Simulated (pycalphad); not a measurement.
## Phase fractions of Zn-33.6Cr (at.%)

Computed with pycalphad from the COST 507 light-alloy database (1999), at 1 atm. No gas phase is included, though pure Zn would boil below 1450 K. The database dates from 1999; later assessments differ in places, in temperatures and in the compounds included. Phase fractions are per mole of atoms. Kinetics are ignored, which matters at the lower temperatures.

```
T (K)  LIQUID  BCC_A2  CRZN13
-----  ------  ------  ------
1450    0.807   0.193       -
1400    0.775   0.225       -
1350    0.751   0.249       -
1300    0.732   0.268       -
1250    0.718   0.282       -
1200    0.706   0.294       -
1150    0.697   0.303       -
1100    0.689   0.311       -
1050    0.683   0.317       -
1000    0.678   0.322       -
950     0.675   0.325       -
900     0.672   0.328       -
850     0.669   0.331       -
800     0.667   0.333       -
750         -   0.285   0.715
700         -   0.285   0.715
650         -   0.285   0.715
600         -   0.285   0.715
550         -   0.285   0.715
500         -   0.285   0.715
450         -   0.285   0.715
400         -   0.285   0.715
350         -   0.285   0.715
```

Database names, with the compositions (at.%) that they take in these runs: CRZN13: Zn 93 Cr 7. BCC_A2 is bcc.
